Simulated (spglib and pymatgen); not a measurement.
Ho₃Ga₈Rh₃ in Immm

Space group Immm (No. 71); a = 4.196 Å, b = 9.904 Å, c = 12.249 Å, α = β = γ = 90.00°

```tsv
atom	site	symmetry	x	y	z
Ho	2c	mmm	0.0000	0.0000	0.5000
Ho	4i	mm2	0.0000	0.0000	0.1723
Ga	8l	m..	0.0000	0.2861	0.3750
Ga	8l	m..	0.0000	0.3716	0.1649
Rh	2b	mmm	0.5000	0.0000	0.0000
Rh	4g	m2m	0.0000	0.2147	0.0000
```

Q: Generate every atomic position in the conventional cell.

A: 28 atoms, in fractional coordinates:

| atom | x | y | z |
|---|---|---|---|
| Ho | 0.0000 | 0.0000 | 0.5000 |
| Ho | 0.5000 | 0.5000 | 0.0000 |
| Ho | 0.0000 | 0.0000 | 0.1723 |
| Ho | 0.0000 | 0.0000 | 0.8277 |
| Ho | 0.5000 | 0.5000 | 0.3277 |
| Ho | 0.5000 | 0.5000 | 0.6723 |
| Ga | 0.0000 | 0.2861 | 0.3750 |
| Ga | 0.0000 | 0.2861 | 0.6250 |
| Ga | 0.0000 | 0.7139 | 0.3750 |
| Ga | 0.0000 | 0.7139 | 0.6250 |
| Ga | 0.5000 | 0.2139 | 0.1250 |
| Ga | 0.5000 | 0.2139 | 0.8750 |
| Ga | 0.5000 | 0.7861 | 0.1250 |
| Ga | 0.5000 | 0.7861 | 0.8750 |
| Ga | 0.0000 | 0.3716 | 0.1649 |
| Ga | 0.0000 | 0.3716 | 0.8351 |
| Ga | 0.0000 | 0.6284 | 0.1649 |
| Ga | 0.0000 | 0.6284 | 0.8351 |
| Ga | 0.5000 | 0.1284 | 0.3351 |
| Ga | 0.5000 | 0.1284 | 0.6649 |
| Ga | 0.5000 | 0.8716 | 0.3351 |
| Ga | 0.5000 | 0.8716 | 0.6649 |
| Rh | 0.0000 | 0.5000 | 0.5000 |
| Rh | 0.5000 | 0.0000 | 0.0000 |
| Rh | 0.0000 | 0.2147 | 0.0000 |
| Rh | 0.0000 | 0.7853 | 0.0000 |
| Rh | 0.5000 | 0.2853 | 0.5000 |
| Rh | 0.5000 | 0.7147 | 0.5000 |

The structure is the DFT-relaxed one (GGA, GGA+U or r2SCAN) of Materials Project entry mp-1104770. (spglib and pymatgen; tolerance 0.01 Å.)
